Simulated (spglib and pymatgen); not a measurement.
ErTl(PSe3)2 in P2₁

Space group P2₁ (No. 4); a = 6.8249 Å, b = 7.5982 Å, c = 10.3586 Å, α = γ = 90.00°, β = 91.19°

| atom | site | symmetry | x | y | z |
|---|---|---|---|---|---|
| Er | 2a | 1 | 0.7159 | 0.4979 | 0.5019 |
| Tl | 2a | 1 | 0.1814 | 0.2213 | 0.9921 |
| P | 2a | 1 | 0.1871 | 0.5095 | 0.3249 |
| P | 2a | 1 | 0.3113 | 0.7296 | 0.2055 |
| Se | 2a | 1 | 0.9063 | 0.4132 | 0.2450 |
| Se | 2a | 1 | 0.1002 | 0.9417 | 0.2339 |
| Se | 2a | 1 | 0.4253 | 0.3089 | 0.3324 |
| Se | 2a | 1 | 0.3487 | 0.6368 | 0.0099 |
| Se | 2a | 1 | 0.4306 | 0.3093 | 0.6692 |
| Se | 2a | 1 | 0.1270 | 0.6360 | 0.5160 |

Question: List all atoms of the conventional cell.

Answer: 20 atoms, in fractional coordinates:

| atom | x | y | z |
|---|---|---|---|
| Er | 0.2841 | 0.9979 | 0.4981 |
| Er | 0.7159 | 0.4979 | 0.5019 |
| Tl | 0.1814 | 0.2213 | 0.9921 |
| Tl | 0.8186 | 0.7213 | 0.0079 |
| P | 0.1871 | 0.5095 | 0.3249 |
| P | 0.8129 | 0.0095 | 0.6751 |
| P | 0.3113 | 0.7296 | 0.2055 |
| P | 0.6887 | 0.2296 | 0.7945 |
| Se | 0.0937 | 0.9132 | 0.7550 |
| Se | 0.9063 | 0.4132 | 0.2450 |
| Se | 0.1002 | 0.9417 | 0.2339 |
| Se | 0.8998 | 0.4417 | 0.7661 |
| Se | 0.4253 | 0.3089 | 0.3324 |
| Se | 0.5747 | 0.8089 | 0.6676 |
| Se | 0.3487 | 0.6368 | 0.0099 |
| Se | 0.6513 | 0.1368 | 0.9901 |
| Se | 0.4306 | 0.3093 | 0.6692 |
| Se | 0.5694 | 0.8093 | 0.3308 |
| Se | 0.1270 | 0.6360 | 0.5160 |
| Se | 0.8730 | 0.1360 | 0.4840 |

Coordinates from mp-1105213 of the Materials Project (computed, not measured). Analysis: spglib and pymatgen, 0.01 Å.
